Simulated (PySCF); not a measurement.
Gas-phase reaction: PH3 + 3 O ⇌ HPO2 + H2O

Energies from PySCF (xtb for GFN2), thermal terms from the rigid-rotor harmonic-oscillator model, ideal gas at 1 bar. † marks an energy on the PBE0/def2-TZVP geometry and frequencies; other levels use their own. Open shells (unrestricted): O (multiplicity 3); the rest are closed-shell singlets. GFN2 has no spin-polarisation term. Spin-orbit splitting is ignored; it lowers the true energy and changes the entropy of O. B3LYP is the form with VWN-RPA correlation. HPO2: computed as isolated molecules; such fragments, hydroxides, amides, oligomers or adducts are transient or little studied in the gas.

```json
[
 {"level": "B3LYP/def2-TZVP†", "ΔH°(298 K), kJ": "?"},
 {"level": "GFN2-xTB", "ΔH°(298 K), kJ": "?"},
 {"level": "HF/def2-TZVP†", "ΔH°(298 K), kJ": "-755"},
 {"level": "M06-2X/def2-TZVP†", "ΔH°(298 K), kJ": "?"},
 {"level": "PBE0/def2-QZVP†", "ΔH°(298 K), kJ": "-1416"},
 {"level": "PBE0/def2-TZVP", "ΔH°(298 K), kJ": "-1394"},
 {"level": "ωB97X-V/def2-TZVP†", "ΔH°(298 K), kJ": "-1413"}
]
```

Task: What belongs in the gaps?

Result: 
- B3LYP/def2-TZVP†, ΔH°(298 K), kJ: -1399
- GFN2-xTB, ΔH°(298 K), kJ: -2475
- M06-2X/def2-TZVP†, ΔH°(298 K), kJ: -1434
